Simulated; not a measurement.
Unnamed-code run on HfSiO4 (P1, 12 atoms in the cell): self-consistent single point.

Level of theory: HSE06, default PAW files made with PBE (plane waves; the unnamed code).

```
HfSiO4
1.0
   -3.27670     3.27670     2.98224
    3.27670    -3.27670     2.98224
    3.27670     3.27670    -2.98224
Hf Si O
2 2 8
Cartesian
  0.07026   0.12995  -0.09567
  0.10381   3.24259   1.50553
  3.23127   0.08131   1.45386
 -0.15368  -0.05197   3.12901
  3.25184   2.01695  -0.96217
  4.46672   0.06675   0.37515
  0.08425   1.18197   1.91542
  2.01990  -0.02604   0.39779
  3.22212   1.20182   2.61476
  1.24165  -0.00174   3.97783
  3.31336  -1.29005   2.48595
  2.08543   3.27857   1.09602
```

Reference input (self-consistent single point, DFT, HSE06, plane waves, default PAW files made with PBE): basis.ecutwfc = 30.9 Ry; kpoints.mp_grid.grid = 3 3 3; hamiltonian.xc = hse06; hamiltonian.pseudopotentials = {kind: paw} (the program's default PAW files); scf.occupations.method = fixed. This run's input differs from it in these lines:

Input for the unnamed code:
```diff
@@ -24,2 +24,3 @@
     grid: [3, 3, 3]
+    shift: [0.5, 0.5, 0.5]
 hamiltonian:
```

The program printed (abridged):

```
   [... inner SCF lines left out ...]
SCF 1 stopped early in 2 iterations: F = -37269.159456 eV  dr2 = 1.46e-3
Functional: x = pbe(κ = 0.804, μ = 0.2195149727645171) + 0.25 (exact − pbe) at short range (hse, ω = 0.20786987370883472 Å⁻¹), c = pbe(β = 0.06672455060314922); HSE06 as pw.x's `hse` composes it (authors' and Libxc's form: `xc: wpbeh`)
Exchange kernel: α = 0.2500, screened, ω = 0.2079 Å⁻¹, Wigner–Seitz truncation, v(0) = 1033.8066 eV·Å³, q-mesh 3×3×3, nearest image of the exchange supercell L = 16.53 Å, pair-density grid 24×24×24, without the augmentation charges, whose exchange [...]
   [... lines left out ...]
hybrid outer 2: dexx = +4.168e-6 eV, tail = 3.30e-7 eV, Δε = 7.08e-3 eV (about 3.00e-4 eV left of the loop's levels), ΔF = 1.54e-2 eV/Å (tail 3.05e-3)
Exchange kernel: α = 0.2500, screened, ω = 0.2079 Å⁻¹, Wigner–Seitz truncation, v(0) = 1033.8066 eV·Å³, q-mesh 3×3×3, nearest image of the exchange supercell L = 16.53 Å, pair-density grid 24×24×24, without the augmentation charges, whose exchange [...]
SCF 4 converged in 2 iterations: F = -37270.334597 eV  dr2 = 1.51e-9
hybrid outer 3: dexx = +4.066e-9 eV, tail = 4.25e-9 eV, Δε = 1.65e-4 eV (about 3.38e-5 eV left of the loop's levels), ΔF = 1.09e-4 eV/Å (tail 3.92e-4)
hybrid SCF converged: 3 outer / 15 inner (+2 warm-up), last move |dexx| = 4.07e-9 eV, tail = 4.25e-9 eV
Stability not checked (fock_operator)
Free energy (F): -37270.334597 eV
Frozen-core exchange: fock
Internal energy: -37270.334597 eV  (E = F + TS)
E sigma→0 (E₀):  -37270.334597 eV
Fermi energy:    9.317064 eV
--- Forces (eV/Å), atoms counted from 1 ---
  atom   1  Hf    -0.46881701    -2.93450624     3.38225587
  atom   2  Hf    -3.31816792     0.62511403     0.40518534
  atom   3  Si     0.79069467    -1.51914937     0.80064254
  atom   4  Si    12.01799770     0.08176820   -12.66723312
   [... lines left out ...]
  atom  12  O     -7.93124943     0.46377036     6.74890186
--- Stress (GPa, compression-positive) ---
       15.342543      -0.684758      -7.100510
       -0.684743      -0.175578       1.840066
       -7.100511       1.840074       9.216268
  P = ⅓ Tr σ = 8.1277 GPa (81.277 kbar)
  The stress holds the Pulay correction. Without it, at fixed plane waves, as pw.x and ABINIT print it: P = 7.5818 GPa
```

The run converged, with 17 iterations in all over 4 SCF loops. Against the reference run the free energy stays essentially unchanged (within 1 meV/atom), the pressure stays at 8.13 GPa, the largest force stays at 17.461 eV/Å and the gap on the mesh goes from 6.909 to 6.991 eV.

The starting cell comes from a database of computed structures (which also holds hypothetical and non-ambient phases and stackings), without a prior relaxation at this level. Its atoms were displaced at random from the sites of space group no. 141. Spin-orbit coupling is off. Forces in this geometry exceed 1 eV/Å. The unnamed code's pressure includes its estimate of the finite-basis (Pulay) stress. Without the estimate this run gives 7.58 GPa. Another mesh or the band path of this cell gives a smaller gap, so this value is not converged in the mesh.

Cost on one core of a shared machine: roughly 5 min.
